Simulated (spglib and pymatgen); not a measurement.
HoAl: one structure

```cif
data_Al8Ho8
_chemical_formula_sum 'Ho8 Al8'
_space_group_name_H-M_alt 'Pbcm'
_space_group_IT_number 57
_space_group_name_Hall '-P 2c 2b'
_cell_length_a 5.79178
_cell_length_b 11.33295
_cell_length_c 5.57376
_cell_angle_alpha 90.000
_cell_angle_beta 90.000
_cell_angle_gamma 90.000
loop_
_space_group_symop_operation_xyz
  'x, y, z'
  '-x, -y, -z'
  '-x, -y, z+1/2'
  'x, y, -z+1/2'
  'x, -y+1/2, -z'
  '-x, y+1/2, z'
  '-x, y+1/2, -z+1/2'
  'x, -y+1/2, z+1/2'
loop_
_atom_site_label
_atom_site_type_symbol
_atom_site_symmetry_multiplicity
_atom_site_Wyckoff_symbol
_atom_site_fract_x
_atom_site_fract_y
_atom_site_fract_z
_atom_site_occupancy
Ho1 Ho 4 d 0.16222 0.01556 0.25000 1
Ho2 Ho 4 d 0.40031 0.33245 0.25000 1
Al1 Al 4 c 0.06923 0.75000 0.00000 1
Al2 Al 4 d 0.66160 0.09818 0.25000 1
```

List the strongest reflections for Mo Kα radiation (λ = 0.71073 Å).

Simulated powder pattern, Mo Kα, λ = 0.71073 Å (kinematic, ideal powder, no thermal factors, no anomalous dispersion; the 30 strongest lines at most, above 1 %, up to 2θ = 45°):

```tsv
2θ (°)	I/Imax (%)	hkl
7.90	19	(110)
10.07	33	(120)
10.26	15	(021)
10.77	20	(111)
12.45	38	(121)
14.55	15	(210)
14.65	50	(002)
14.84	100	(131)
15.84	11	(220)
16.05	24	(140)
16.18	36	(041)
16.30	83	(211)
16.67	12	(112)
17.66	9.9	(141)
17.81	33	(122)
21.69	11	(060)
21.80	11	(142)
22.43	10	(320)
22.97	9.5	(250)
24.13	17	(251)
24.99	13	(331)
25.63	23	(133)
26.14	10	(312)
26.27	18	(062)
26.52	22	(213)
26.89	10	(322)
27.35	17	(252)
29.55	9.8	(004)
29.74	11	(342)
31.38	11	(431)
```

Coordinates from mp-1188420 of the Materials Project (computed, not measured). Worked out with spglib and pymatgen to 0.01 Å.
